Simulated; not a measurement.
Output of an unnamed-code run (abridged):

```
WARN basis.ecutwfc = 420 eV, the default
WARN dft: RAYON_NUM_THREADS=1 ignored (pool sized by the plan → 1); use --threads N
Pseudopotentials: kind: paw
Pseudopotential: Y, paw, valence charge 11
Pseudopotential: Ta, paw, valence charge 13
Crystal: 4 atoms, lattice volume = 105.863 Å³
Basis set: ecut = 420 eV, 2085 PW (Γ), exchange–correlation on 72×72×72 points (8 copies of the dense FFT grid, shifted against one another)
Bands: 29, of which v1, the nominal top of the filled ones, is band 24 counted from 1 (23 counted from 0)
Symmetry: 1 space group operations
Space group: P1 (ITA 1), of the structure as read, at distance tolerance 4.7e-5 Å
k-points: 112 of 216 (time reversal used)
PAW frozen core: Y, regenerated for the run's functional, and the local potential with it
PAW frozen core: Ta, regenerated for the run's functional, and the local potential with it
Initial density: superposition of atomic densities (neutral atoms: chi_scale 0, normalization atom), corrected by the library's trained network
Initial wavefunctions: pseudopotential atomic-orbital guess
Eigensolver: davidson
Functional: x = pbesol(κ = 0.804, μ = 0.12345679012345678), c = pbesol(β = 0.046)
SCF iter   1: F=—  HF=-27200.530615 eV  |F-HF|=—  |Δ(HF+E_count)|=         —  Δρ=5.39e-3  dr2=6.88e-2  ethr=1.77e-3  ⟨swp⟩=4.3  Hψ=13498  notcnv=0
all-band conjugate gradients solve this SCF's bands
preconditioner: auto → Kerker (q_TF=auto, 2.391 Å⁻¹)
SCF iter   2: F=—  HF=-27200.523104 eV  |F-HF|=—  |Δ(HF+E_count)|=   7.51e-3  Δρ=2.58e-3  dr2=1.26e-2  ethr=1.43e-4  ⟨swp⟩=1.0  Hψ=4144  notcnv=0
SCF iter   3: F=—  HF=-27200.521758 eV  |F-HF|=—  |Δ(HF+E_count)|=   1.35e-3  Δρ=3.98e-4  dr2=1.49e-4  ethr=2.63e-5  ⟨swp⟩=2.0  Hψ=4080  notcnv=0
SCF iter   4: F=—  HF=-27200.521765 eV  |F-HF|=—  |Δ(HF+E_count)|=   6.43e-6  Δρ=6.63e-5  dr2=6.43e-6  ethr=3.11e-7  ⟨swp⟩=2.0  Hψ=4210  notcnv=0
SCF iter   5: F=—  HF=-27200.521764 eV  |F-HF|=—  |Δ(HF+E_count)|=   1.00e-6  Δρ=1.08e-5  dr2=1.06e-7  ethr=1.34e-8  ⟨swp⟩=2.0  Hψ=4121  notcnv=0
SCF iter   6: F=-27200.521764 eV  HF=-27200.521764 eV  |F-HF|=7.71e-10  |Δ(HF+E_count)|=   7.72e-9  Δρ=2.13e-6  dr2=3.96e-9  ethr=2.08e-10  ⟨swp⟩=5.9  Hψ=11841  notcnv=0
SCF 1 converged in 6 iterations: F = -27200.521764 eV  dr2 = 3.96e-9
SCF converged after 6 iterations
Free energy (F): -27200.521764 eV
Harris-Foulkes:  -27200.521764 eV  (|F-HF|=7.71e-10)
Internal energy: -27200.292790 eV  (E = F + TS)
E sigma→0 (E₀):  -27200.407277 eV
Entropy (-TS):   -0.228974 eV (-57.243 meV/atom)
Fermi energy:    11.770083 eV
--- Per-component energies (eV) ---
  E_band       = -575.264757
  E_kinetic    = 1329.114417
  E_local      = -2644.189041  (includes V_loc(G=0)·N_el)
  E_nonlocal   = 135.239038
  E_hartree    = 868.141366
  E_xc         = -770.836479
  E_vxc        = -795.420372  (∫ρ·V_xc dr)
  E_paw        = -22089.552131  (= ΣΔE_a)
  E_vpaw       = -336.290418  (= ΣTr[D̂ρ^β])
  E_aug_tail   = 0.000292  (compensation charges beyond the density's cutoff)
  E_ewald      = -4028.935090
  E_core_change = 0.724838  (= ΣΔE_core)
  E_smearing   = -0.228974  (= −TS)
  E_closure    = 0.000000  (closes the sum)
  Σ components = -27200.521764   (vs F -27200.521764, Δ=0.00e0)
--- Forces (eV/Å), atoms counted from 1 ---
  atom   1  Y     -0.12407022     0.37463642     0.18841756
  atom   2  Y      0.07972894    -0.31708766    -0.15269885
  atom   3  Ta     0.07504350    -0.22817406    -0.10538525
  atom   4  Ta    -0.03070022     0.17062382     0.06966307
  max |Σ_I F_I| component: 3.47e-6 eV/Å
--- Stress (GPa, compression-positive) ---
      -12.532038       0.755590       0.118030
        0.755590     -12.702984       1.022211
        0.118030       1.022211     -12.684117
  P = ⅓ Tr σ = -12.6397 GPa (-126.397 kbar)
  The stress holds the Pulay correction. Without it, at fixed plane waves, as pw.x and ABINIT print it: P = -12.6553 GPa
--- Band table (eV; the first three rows and the last of 112) ---
  k-point 0: bands = ["-56.0515", "-56.0334", "-30.4242", "-30.2791", "-22.5184", "-22.5121", "-22.5063", "-22.4255", "-22.4057", "-22.3543", "-10.6931", "-10.6055", "-10.5171", "-10.2882", "-10.2443", "-10.1812", "5.9677", "9.7457", "9.7519", [...]
  k-point 1: bands = ["-56.0506", "-56.0343", "-30.4176", "-30.2860", "-22.5212", "-22.5122", "-22.5084", "-22.4223", "-22.4034", "-22.3546", "-10.7005", "-10.6064", "-10.5309", "-10.2788", "-10.2418", "-10.1728", "6.2797", "9.9285", "9.9382", [...]
  k-point 2: bands = ["-56.0485", "-56.0364", "-30.4018", "-30.3025", "-22.5267", "-22.5164", "-22.5070", "-22.4165", "-22.4003", "-22.3549", "-10.7159", "-10.6059", "-10.5606", "-10.2601", "-10.2364", "-10.1554", "7.1225", "9.8654", "10.3784", [...]
  k-point 111: bands = ["-56.0482", "-56.0367", "-30.3739", "-30.3308", "-22.5260", "-22.5181", "-22.5076", "-22.4229", "-22.3998", "-22.3476", "-10.6660", "-10.6644", "-10.5810", "-10.2258", "-10.2131", "-10.1832", "7.9506", "8.8938", "10.8838", [...]
```

The structure:

```
CELL_PARAMETERS angstrom
      0.00000     3.75467     3.75467
      3.75467     0.00000     3.75467
      3.75467     3.75467     0.00000
ATOMIC_POSITIONS crystal
  Y  0.73009 0.74980 0.75890
  Y  0.50747 0.49538 0.51101
  Ta 0.01276 0.99073 0.98861
  Ta 0.24968 0.26409 0.24148
```

### Question
What input produced this log?

### Answer
Other spellings and defaults could give the same log, and not every line can be read from it. The input that was run (DFT, PBEsol, plane waves, default PAW files made with PBE):

Input for the unnamed code:
```yaml
# YTa
crystal:
  lattice:
    - [0.000000, 3.754671, 3.754671]
    - [3.754671, 0.000000, 3.754671]
    - [3.754671, 3.754671, 0.000000]
  atoms:
    - { symbol: Y, position: [0.730092, 0.749800, 0.758901] }
    - { symbol: Y, position: [0.507468, 0.495379, 0.511010] }
    - { symbol: Ta, position: [0.012762, -0.009269, -0.011394] }
    - { symbol: Ta, position: [0.249678, 0.264090, 0.241483] }
kpoints:
  mp_grid: { grid: [6, 6, 6] }
hamiltonian:
  xc: pbesol
  pseudopotentials: { kind: paw }
scf:
  occupations: { method: fermi_dirac, width: 0.1 }
output:
  forces: true
  eigenvalues: true
  stress: true
```

The starting cell was generated: these elements placed on a structure prototype, without a prior relaxation; it need not be a known phase or ordering of this composition. Its atoms were displaced at random from the sites of space group no. 227. Spin-orbit coupling is off. Spin polarisation is off. With a pressure of about -13 GPa the cell is away from its equilibrium volume at this level. The unnamed code's pressure includes its estimate of the finite-basis (Pulay) stress.

The unnamed code is a quantum-chemistry and plane-wave program.
